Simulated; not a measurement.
Input and output of a self-consistent single point for Mg3ZnO4 (Pm-3m, 8 atoms in the cell) (unnamed code)

Method: HSE06, default PAW files made with PBE (plane waves; the unnamed code).

The input file:

Input for the unnamed code:
```yaml
# Mg3ZnO4
crystal:
  lattice:
    - [4.296772, 0.000000, 0.000000]
    - [0.000000, 4.296772, 0.000000]
    - [0.000000, 0.000000, 4.296772]
  atoms:
    - { symbol: Mg, position: [0.000000, 0.500000, 0.500000] }
    - { symbol: Mg, position: [0.500000, 0.000000, 0.500000] }
    - { symbol: Mg, position: [0.500000, 0.500000, 0.000000] }
    - { symbol: Zn, position: [0.000000, 0.000000, 0.000000] }
    - { symbol: O, position: [0.500000, 0.000000, 0.000000] }
    - { symbol: O, position: [0.000000, 0.500000, 0.000000] }
    - { symbol: O, position: [0.000000, 0.000000, 0.500000] }
    - { symbol: O, position: [0.500000, 0.500000, 0.500000] }
basis:
  ecutwfc: 420.0
kpoints:
  mp_grid: { grid: [4, 4, 4] }
hamiltonian:
  xc: hse06
  pseudopotentials: { kind: paw }
scf:
  occupations: { method: fermi_dirac, width: 0.02 }
output:
  forces: true
  eigenvalues: true
  stress: true
```

Log, with long lists cut:

```
WARN output.stress: scf.convergence.dr2_threshold = 1e-7 eV (the SCF's general default) is looser than the 8e-10 eV advised for a printed stress (1e-10 eV for …
WARN output.stress: scf.exx.energy_threshold = 1e-6 eV is looser than the 8e-8 eV advised for a stress under a hybrid functional (1e-8 eV for each atom of the …
WARN dft: RAYON_NUM_THREADS=1 ignored (pool sized by the plan → 1); use --threads N
Pseudopotentials: kind: paw
Pseudopotential: Mg, paw, valence charge 10
Pseudopotential: Zn, paw, valence charge 12
Pseudopotential: O, paw, valence charge 6
Crystal: 8 atoms, lattice volume = 79.328 Å³
Basis set: ecut = 420 eV, 1551 PW (Γ), exchange–correlation on 60×60×60 points (8 copies of the dense FFT grid, shifted against one another)
Bands: 41, of which v1, the nominal top of the filled ones, is band 33 counted from 1 (32 counted from 0)
Symmetry: 48 space group operations
Space group: Pm-3m (ITA 221), of the structure as read, at distance tolerance 4.3e-5 Å
k-points: 10 of 64
PAW frozen core: Mg, regenerated for the run's functional, and the local potential with it
PAW frozen core: Zn, regenerated for the run's functional, and the local potential with it
PAW frozen core: O, regenerated for the run's functional, and the local potential with it
Initial density: superposition of atomic densities (neutral atoms: chi_scale 0, normalization atom), corrected by the library's trained network
Initial wavefunctions: pseudopotential atomic-orbital guess
Eigensolver: davidson
Functional: x = pbe(κ = 0.804, μ = 0.2195149727645171), c = pbe(β = 0.06672455060314922), warm-up for x = pbe(κ = 0.804, μ = 0.2195149727645171) + 0.25 (exact − pbe) at short range (hse, ω = 0.20786987370883472 Å⁻¹), c = pbe(β = [...]
   [... inner SCF lines left out ...]
SCF 1 stopped early in 2 iterations: F = -11368.995882 eV  dr2 = 2.89e-4
Functional: x = pbe(κ = 0.804, μ = 0.2195149727645171) + 0.25 (exact − pbe) at short range (hse, ω = 0.20786987370883472 Å⁻¹), c = pbe(β = 0.06672455060314922); HSE06 as pw.x's `hse` composes it (authors' and Libxc's form: `xc: wpbeh`)
Exchange kernel: α = 0.2500, screened, ω = 0.2079 Å⁻¹, Wigner–Seitz truncation, v(0) = 1040.0802 eV·Å³, q-mesh 4×4×4, nearest image of the exchange supercell L = 17.19 Å, pair-density grid 24×24×24, without the augmentation charges, whose exchange [...]
SCF 2 stopped early in 6 iterations: F = -11369.405546 eV  dr2 = 1.36e-5
hybrid outer 1: dexx = +2.518e-2 eV, tail = 1.72e-4 eV
Exchange kernel: α = 0.2500, screened, ω = 0.2079 Å⁻¹, Wigner–Seitz truncation, v(0) = 1040.0802 eV·Å³, q-mesh 4×4×4, nearest image of the exchange supercell L = 17.19 Å, pair-density grid 24×24×24, without the augmentation charges, whose exchange [...]
SCF 3 converged in 6 iterations: F = -11369.404643 eV  dr2 = 4.14e-10
hybrid outer 2: dexx = +1.811e-6 eV, tail = 5.22e-8 eV, Δε = 3.84e-3 eV (about 1.03e-4 eV left of the loop's levels)
hybrid SCF converged: 2 outer / 12 inner (+2 warm-up), last move |dexx| = 1.81e-6 eV, tail = 5.22e-8 eV
Stability not checked (fock_operator)
Free energy (F): -11369.404643 eV
Frozen-core exchange: fock
Harris-Foulkes:  -11369.404643 eV  (|F-HF|=2.06e-10)
Internal energy: -11369.404643 eV  (E = F + TS)
E sigma→0 (E₀):  -11369.404643 eV
Fermi energy:    9.374399 eV
--- Per-component energies (eV) ---
  E_band       = -1019.246869
  E_kinetic    = 1072.229729
  E_local      = -6668.877667  (includes V_loc(G=0)·N_el)
  E_nonlocal   = 1095.131377
  E_hartree    = 2427.981569
  E_xc         = -420.368409
  E_vxc        = -436.994847  (∫ρ·V_xc dr)
  E_exx        = -275.214530  (= α·E_x^exact, valence–valence)
  E_paw        = -3174.793741  (= ΣΔE_a)
  E_vpaw       = -386.279044  (= ΣTr[D̂ρ^β])
  E_aug_tail   = 0.009231  (compensation charges beyond the density's cutoff)
  E_ewald      = -5425.931587
  E_core_change = 0.429384  (= ΣΔE_core)
  E_smearing   = -0.000000  (= −TS)
  E_closure    = 0.000000  (closes the sum)
  Σ components = -11369.404643   (vs F -11369.404643, Δ=0.00e0)
--- Forces (eV/Å), atoms counted from 1 ---
  atom   1  Mg     0.00000000    -0.00000000    -0.00000000
   [... zero for the other atoms too ...]
  max |Σ_I F_I| component: 7.44e-29 eV/Å
--- Stress (GPa, compression-positive) ---
       -8.130918       0.000000      -0.000000
       -0.000000      -8.130918       0.000000
       -0.000000       0.000000      -8.130918
  P = ⅓ Tr σ = -8.1309 GPa (-81.309 kbar)
  The stress holds the Pulay correction. Without it, at fixed plane waves, as pw.x and ABINIT print it: P = -8.6469 GPa
--- Band table (eV; the first three rows and the last of 10) ---
  k-point 0: bands = ["-70.3112", "-70.3046", "-70.3046", "-35.2386", "-35.2386", "-35.2386", "-35.2135", "-35.2135", "-35.2135", "-35.1979", "-35.1979", "-35.1979", "-12.0936", "-10.6781", "-10.6781", "-10.5451", "1.4257", "1.4257", "1.4257", [...]
  k-point 1: bands = ["-70.3103", "-70.3055", "-70.3047", "-35.2353", "-35.2353", "-35.2332", "-35.2145", "-35.2145", "-35.2140", "-35.2044", "-35.2000", "-35.2000", "-11.8809", "-10.8510", "-10.6513", "-10.5399", "1.0362", "1.2963", "1.2963", [...]
  k-point 2: bands = ["-70.3090", "-70.3069", "-70.3047", "-35.2310", "-35.2310", "-35.2208", "-35.2180", "-35.2164", "-35.2164", "-35.2145", "-35.2023", "-35.2023", "-11.4217", "-11.2985", "-10.6244", "-10.5069", "0.6297", "1.2050", "1.2050", [...]
  k-point 9: bands = ["-70.3069", "-70.3069", "-70.3069", "-35.2585", "-35.2378", "-35.2378", "-35.2378", "-35.1973", "-35.1973", "-35.1970", "-35.1970", "-35.1970", "-10.8617", "-10.8617", "-10.8617", "-10.7117", "0.6187", "0.6187", "0.6858", [...]
```

The run converged, with 14 iterations in all over 3 SCF loops.

The starting cell comes from a database of computed structures (which also holds hypothetical and non-ambient phases and stackings), without a prior relaxation at this level. Its lattice was rescaled by a random factor within 2.5 % of one. With a pressure of about -8 GPa the cell is away from its equilibrium volume at this level. The unnamed code's pressure includes its estimate of the finite-basis (Pulay) stress. Without the estimate this run gives -8.65 GPa.

Cost on one core of a shared machine: roughly 40 s.
